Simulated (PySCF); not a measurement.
C₃H₄O₂, SMILES O=C/C=C\O. Atoms are numbered in the order given.

```xyz
9

O     -0.8888    -1.2670     0.0000
C      0.3442    -1.2368     0.0000
C      1.1070    -0.0093     0.0000
C      0.4309     1.1791     0.0000
O     -0.8766     1.2838     0.0000
H      0.9086    -2.1964     0.0000
H      2.1974    -0.0275     0.0000
H      0.9520     2.1457     0.0000
H     -1.2276     0.3459     0.0000
```
Charge 0, spin multiplicity 1.

Geometry: ωB97X-D3(BJ)/def2-SVP. One conformer was computed; it need not be the lowest.

Level of theory: B3LYP/pcSseg-1 run with PySCF.

GIAO shieldings, no solvent; atoms alike by connectivity are averaged. δ = σ(ref) − σ: ¹⁷O against H2O (σ = 333.8 ppm); ¹³C against TMS (σ = 181.3 ppm); ¹H against TMS (σ = 31.68 ppm), references at their B3LYP-D3(BJ)/def2-TZVP geometries, non-relativistic.

```json
[
 {"nucleus": "¹⁷O", "atoms": "O1", "count": "1", "δ (ppm)": "530.7"},
 {"nucleus": "¹⁷O", "atoms": "O5", "count": "1", "δ (ppm)": "194.2"},
 {"nucleus": "¹³C", "atoms": "C2", "count": "1", "δ (ppm)": "200.3"},
 {"nucleus": "¹³C", "atoms": "C4", "count": "1", "δ (ppm)": "180.1"},
 {"nucleus": "¹³C", "atoms": "C3", "count": "1", "δ (ppm)": "109.7"},
 {"nucleus": "¹H", "atoms": "H9", "count": "1", "δ (ppm)": "14.85"},
 {"nucleus": "¹H", "atoms": "H6", "count": "1", "δ (ppm)": "9.58"},
 {"nucleus": "¹H", "atoms": "H8", "count": "1", "δ (ppm)": "7.62"},
 {"nucleus": "¹H", "atoms": "H7", "count": "1", "δ (ppm)": "5.61"}
]
```
